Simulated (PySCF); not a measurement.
PySCF job for CCl2F2, SMILES FC(F)(Cl)Cl (connectivity only; charge and spin as stated), charge +1, multiplicity 2, TDA-B3LYP/def2-SVPD. The structure is a stationary point at B3LYP-D3(BJ)/def2-SVP. The spin state was assumed, not searched.

```python
import numpy as np
from pyscf import gto, scf, dft, tdscf

mol = gto.M(
    atom='''
    F    -0.00000001    1.07310119    1.23190800
    C    -0.00000000    0.00000000    0.52740280
    F    -0.00000001   -1.07310119    1.23190800
    Cl   -1.31625117    0.00000000   -0.74525768
    Cl    1.31625118    0.00000000   -0.74525766
    ''',
    basis='def2-SVPD',
    charge=1,
    spin=1,
    max_memory=1600,
    verbose=4,
)
mf = dft.UKS(mol, xc='b3lyp').density_fit(auxbasis='def2-universal-jkfit')
mf.grids.level = 3
mf.conv_tol = 1e-9
mf.max_cycle = 100
mf.kernel()
fine, coarse = mf.grids, dft.Grids(mol).set(level=1).build(with_non0tab=True)
for _ in range(3):  # follow internal instabilities
    mf.grids = coarse
    mo, _, stable, _ = mf.stability(return_status=True, nroots=4)
    mf.grids = fine
    if stable:
        break
    mf.kernel(mf.make_rdm1(mo, mf.mo_occ))
mf.grids = dft.Grids(mol).set(level=1).build(with_non0tab=True)  # coarser grid for the response kernel
td = tdscf.TDA(mf)
td.nstates = 10
td.conv_tol = 1e-4
td.positive_eig_threshold = 1e-6
td.kernel(x0=td.get_init_guess(mf, 15))
td.analyze()
```

Program output:

```
PySCF version 2.14.0

[INPUT] verbose = 4
[INPUT] num. atoms = 5
[INPUT] num. electrons = 57
[INPUT] charge = 1
[INPUT] spin (= nelec alpha-beta = 2S) = 1
[INPUT] symmetry False subgroup None
[INPUT] Mole.unit = angstrom
[INPUT] Symbol           X                Y                Z      unit          X                Y                Z       unit  Magmom
[INPUT]  1 F     -0.000000010000   1.073101190000   1.231908000000 AA   -0.000000018897   2.027867353045   2.327968730661 Bohr   0.0
[INPUT]  2 C      0.000000000000   0.000000000000   0.527402800000 AA    0.000000000000   0.000000000000   0.996646849329 Bohr   0.0
[INPUT]  3 F     -0.000000010000  -1.073101190000   1.231908000000 AA   -0.000000018897  -2.027867353045   2.327968730661 Bohr   0.0
[INPUT]  4 Cl    -1.316251170000   0.000000000000  -0.745257680000 AA   -2.487354222438   0.000000000000  -1.408332907429 Bohr   0.0
[INPUT]  5 Cl     1.316251180000   0.000000000000  -0.745257660000 AA    2.487354241336   0.000000000000  -1.408332869634 Bohr   0.0

nuclear repulsion = 305.802726669926
number of shells = 48
number of NR pGTOs = 186
number of NR cGTOs = 120
basis = def2-SVPD
ecp = {}


[settings echo left out]
init E= -1158.4437595188
  alpha nocc = 29  HOMO = -0.313553695547487  LUMO = -0.0434511869242025
  beta  nocc = 28  HOMO = -0.351101483798014  LUMO = -0.313553695547486

WARN: HOMO -0.313553695547487 >= LUMO -0.313553695547486

cycle= 1 E= -1157.15728863769  delta_E= 1.29  |g|= 0.635  |ddm|= 2.12
  alpha nocc = 29  HOMO = -0.659586479702667  LUMO = -0.436251969580748
  beta  nocc = 28  HOMO = -0.6510747644775  LUMO = -0.56355187087215
  HOMO = -0.651074764477  LUMO = -0.563551870872  gap/eV = 2.38162
cycle= 2 E= -1156.81773798253  delta_E= 0.34  |g|= 1.19  |ddm|= 1.84
  alpha nocc = 29  HOMO = -0.626523579299052  LUMO = -0.320977646357739
  beta  nocc = 28  HOMO = -0.61741782560151  LUMO = -0.523197867965079
  HOMO = -0.617417825602  LUMO = -0.523197867965  gap/eV = 2.56386
cycle= 3 E= -1157.33426800962  delta_E= -0.517  |g|= 0.0546  |ddm|= 1.08
  alpha nocc = 29  HOMO = -0.604983453480319  LUMO = -0.298510365307107
  beta  nocc = 28  HOMO = -0.59587540202768  LUMO = -0.498803833668749
  HOMO = -0.595875402028  LUMO = -0.498803833669  gap/eV = 2.64145
cycle= 4 E= -1157.33542345259  delta_E= -0.00116  |g|= 0.0193  |ddm|= 0.111
  alpha nocc = 29  HOMO = -0.607717419856364  LUMO = -0.300407076867251
  beta  nocc = 28  HOMO = -0.598558519876558  LUMO = -0.500666177523021
  HOMO = -0.598558519877  LUMO = -0.500666177523  gap/eV = 2.66379
cycle= 5 E= -1157.33554380179  delta_E= -0.00012  |g|= 0.00512  |ddm|= 0.0211
  alpha nocc = 29  HOMO = -0.608006363673751  LUMO = -0.300154566834248
  beta  nocc = 28  HOMO = -0.598836004487412  LUMO = -0.500887903934503
  HOMO = -0.598836004487  LUMO = -0.500887903935  gap/eV = 2.66530
cycle= 6 E= -1157.33555610852  delta_E= -1.23e-05  |g|= 0.00187  |ddm|= 0.00929
  alpha nocc = 29  HOMO = -0.607797584329336  LUMO = -0.300157889598392
  beta  nocc = 28  HOMO = -0.598608030505719  LUMO = -0.500550944254045
  HOMO = -0.598608030506  LUMO = -0.500550944254  gap/eV = 2.66827
cycle= 7 E= -1157.3355582418  delta_E= -2.13e-06  |g|= 0.000648  |ddm|= 0.00338
  alpha nocc = 29  HOMO = -0.607879258481567  LUMO = -0.300215544573249
  beta  nocc = 28  HOMO = -0.598679025895573  LUMO = -0.500605374948802
  HOMO = -0.598679025896  LUMO = -0.500605374949  gap/eV = 2.66872
cycle= 8 E= -1157.33555861305  delta_E= -3.71e-07  |g|= 0.000144  |ddm|= 0.00149
  alpha nocc = 29  HOMO = -0.607887741984108  LUMO = -0.300221988369084
  beta  nocc = 28  HOMO = -0.598681256339524  LUMO = -0.500610481450657
  HOMO = -0.59868125634  LUMO = -0.500610481451  gap/eV = 2.66864
cycle= 9 E= -1157.33555867371  delta_E= -6.07e-08  |g|= 6.92e-05  |ddm|= 0.000824
  alpha nocc = 29  HOMO = -0.607883420886943  LUMO = -0.300214544713854
  beta  nocc = 28  HOMO = -0.598675054379891  LUMO = -0.500607424563262
  HOMO = -0.59867505438  LUMO = -0.500607424563  gap/eV = 2.66856
cycle= 10 E= -1157.33555868207  delta_E= -8.36e-09  |g|= 1.98e-05  |ddm|= 0.000361
  alpha nocc = 29  HOMO = -0.607884310209105  LUMO = -0.300215121490789
  beta  nocc = 28  HOMO = -0.598675875346949  LUMO = -0.500609606055303
  HOMO = -0.598675875347  LUMO = -0.500609606055  gap/eV = 2.66852
cycle= 11 E= -1157.33555868262  delta_E= -5.51e-10  |g|= 4.25e-06  |ddm|= 8.32e-05
  alpha nocc = 29  HOMO = -0.607884864928055  LUMO = -0.300215916257644
  beta  nocc = 28  HOMO = -0.598676569933684  LUMO = -0.500610574914008
  HOMO = -0.598676569934  LUMO = -0.500610574914  gap/eV = 2.66851
Extra cycle  E= -1157.33555868262  delta_E= -3.41e-12  |g|= 5.1e-06  |ddm|= 1.35e-05
converged SCF energy = -1157.33555868262  <S^2> = 0.7539136  2S+1 = 2.0039098
tot grids = 28416
uhf_internal: lowest eigs of H = [0.06394429 0.1199995  0.1806629  0.2231321 ]
<class 'pyscf.df.df_jk.DFUKS'> wavefunction is stable in the internal stability analysis
tot grids = 28416
Overwritten attributes  positive_eig_threshold  of <class 'pyscf.tdscf.uks.TDA'>


******** <class 'pyscf.tdscf.uks.TDA'> for <class 'pyscf.df.df_jk.DFUKS'> ********
nstates = 10
deg_eia_thresh = 1.000e-03
wfnsym = None
conv_tol = 0.0001
eigh lindep = 1e-12
eigh level_shift = 0
eigh max_cycle = 100


Excitation energies (eV)
[0.91001506 1.67450325 2.55528049 3.13240296 4.63292711 4.82670575
 5.18303626 6.1119168  6.5333278  6.63152555]

** Excitation energies and oscillator strengths **
Excited State   1:      0.91002 eV   1362.44 nm  f=0.0000
      28b ->   29b     -0.99864
Excited State   2:      1.67450 eV    740.42 nm  f=0.0000
      27b ->   29b     -0.99708
Excited State   3:      2.55528 eV    485.21 nm  f=0.0003
      25b ->   29b      0.99731
Excited State   4:      3.13240 eV    395.81 nm  f=0.1064
      26a ->   30a      0.14668
      23b ->   29b      0.21862
      25b ->   30b      0.13368
      26b ->   29b     -0.93642
Excited State   5:      4.63293 eV    267.62 nm  f=0.0000
      24b ->   29b     -0.99802
Excited State   6:      4.82671 eV    256.87 nm  f=0.0519
      26a ->   30a      0.12126
      28a ->   30a     -0.10382
      23b ->   29b     -0.96158
      26b ->   29b     -0.17268
Excited State   7:      5.18304 eV    239.21 nm  f=0.0001
      22b ->   29b      0.99947
Excited State   8:      6.11192 eV    202.86 nm  f=0.0000
      27a ->   31a     -0.17075
      29a ->   30a     -0.64907
      27b ->   31b      0.18619
      28b ->   30b      0.71328
Excited State   9:      6.53333 eV    189.77 nm  f=0.0056
      25a ->   31a      0.10529
      28a ->   30a     -0.97728
      25b ->   30b     -0.10531
Excited State  10:      6.63153 eV    186.96 nm  f=0.0000
      27a ->   30a     -0.57466
      29a ->   31a     -0.36067
      27b ->   30b      0.60273
      28b ->   31b      0.40912

** Transition electric dipole moments (AU) **
state          X           Y           Z        Dip. S.      Osc.
  1        -0.0000      0.0397     -0.0000      0.0016      0.0000
  2         0.0000     -0.0000      0.0000      0.0000      0.0000
  3        -0.0000     -0.0000     -0.0682      0.0046      0.0003
  4        -1.1776     -0.0000      0.0000      1.3867      0.1064
  5        -0.0000     -0.0000      0.0000      0.0000      0.0000
  6        -0.6625     -0.0000     -0.0000      0.4389      0.0519
  7         0.0000     -0.0230     -0.0000      0.0005      0.0001
  8        -0.0000      0.0000     -0.0000      0.0000      0.0000
  9         0.1876      0.0000      0.0000      0.0352      0.0056
 10        -0.0000      0.0111     -0.0000      0.0001      0.0000

** Transition velocity dipole moments (imaginary part, AU) **
state          X           Y           Z        Dip. S.      Osc.
  1         0.0000      0.0152      0.0000      0.0002      0.0046
  2        -0.0000     -0.0000     -0.0000      0.0000      0.0000
  3         0.0000      0.0000      0.0180      0.0003      0.0023
  4         0.1354     -0.0000     -0.0000      0.0183      0.1062
  5         0.0000      0.0000     -0.0000      0.0000      0.0000
  6         0.0361      0.0000     -0.0000      0.0013      0.0049
  7        -0.0000     -0.0058      0.0000      0.0000      0.0001
  8         0.0000     -0.0000      0.0000      0.0000      0.0000
  9         0.0272     -0.0000     -0.0000      0.0007      0.0021
 10        -0.0000     -0.0071      0.0000      0.0001      0.0001

** Transition magnetic dipole moments (imaginary part, AU) **
state          X           Y           Z
  1        -0.5383     -0.0000     -0.0000
  2         0.0000     -0.0000     -0.6561
  3        -0.0000      0.0000     -0.0000
  4        -0.0000      0.0567     -0.0000
  5         0.0000     -0.0000      0.1139
  6         0.0000     -0.6838     -0.0000
  7         0.0556      0.0000      0.0000
  8        -0.0000     -0.0000      0.0195
  9        -0.0000     -0.7507     -0.0000
 10        -0.0227      0.0000     -0.0000
```

The run converged.

Cost: roughly 110 core-seconds.
